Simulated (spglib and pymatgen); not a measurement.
Space group I4₁md (No. 109); a = b = 6.550 Å, c = 6.250 Å, α = β = γ = 90.00°

```csv
atom,site,symmetry,x,y,z
Sb,4a,2mm.,0.0000,0.0000,0.0033
Rh,4a,2mm.,0.0000,0.0000,0.4960
O,8b,.m.,0.0000,0.3080,0.0054
O,8b,.m.,0.1925,0.0000,0.2450
```

Task: With the formal charges Sb +5, Rh +3, O -2, give the electrostatic site potentials and the Ewald energy per formula unit.

Result: Ewald energy -283.56 eV per SbRhO4 (-27360 kJ/mol). Potentials: Sb (4a) -51.07 V, Rh (4a) -36.54 V, O (8b at 0.000, 0.308, 0.005) 26.35 V, O (8b at 0.192, 0.000, 0.245) 24.19 V (zero of potential: the cell average). This is the point-charge term alone, without repulsion, polarisation or covalency.

Structure: Materials Project mp-754757, relaxed with DFT. By spglib and pymatgen, symprec 0.01 Å.
